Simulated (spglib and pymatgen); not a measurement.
```cif
data_C12Yb2
_chemical_formula_sum 'Yb2 C12'
_space_group_name_H-M_alt 'P63/mmc'
_space_group_IT_number 194
_space_group_name_Hall '-P 6c 2c'
_cell_length_a 4.34217
_cell_length_b 4.34217
_cell_length_c 8.76562
_cell_angle_alpha 90.000
_cell_angle_beta 90.000
_cell_angle_gamma 120.000
loop_
_atom_site_label
_atom_site_type_symbol
_atom_site_symmetry_multiplicity
_atom_site_Wyckoff_symbol
_atom_site_fract_x
_atom_site_fract_y
_atom_site_fract_z
_atom_site_occupancy
Yb1 Yb 2 c 0.33333 0.66667 0.25000 1
C1 C 12 i 0.00000 0.33336 0.00000 1
```

Question: How many optical modes are there at Γ, of which symmetry, and which show in IR and Raman spectra?

Answer: Point group 6/mmm, 14 atoms in the primitive cell, 42 modes. Γ = A1g + 2A2g + 2B1g + 2B2g + 3E1g + 4E2g + A1u + 3A2u + B1u + 2B2u + 4E1u + 3E2u. Acoustic: A2u + E1u. IR active: 2A2u + 3E1u. Raman active: A1g + 3E1g + 4E2g. Silent: 2A2g + 2B1g + 2B2g + A1u + B1u + 2B2u + 3E2u. (Labels as in phonopy's character tables, standard setting.)

The structure is the DFT-relaxed one (GGA, GGA+U or r2SCAN) of Materials Project entry mp-1103975. Analysis: spglib and pymatgen, 0.01 Å.
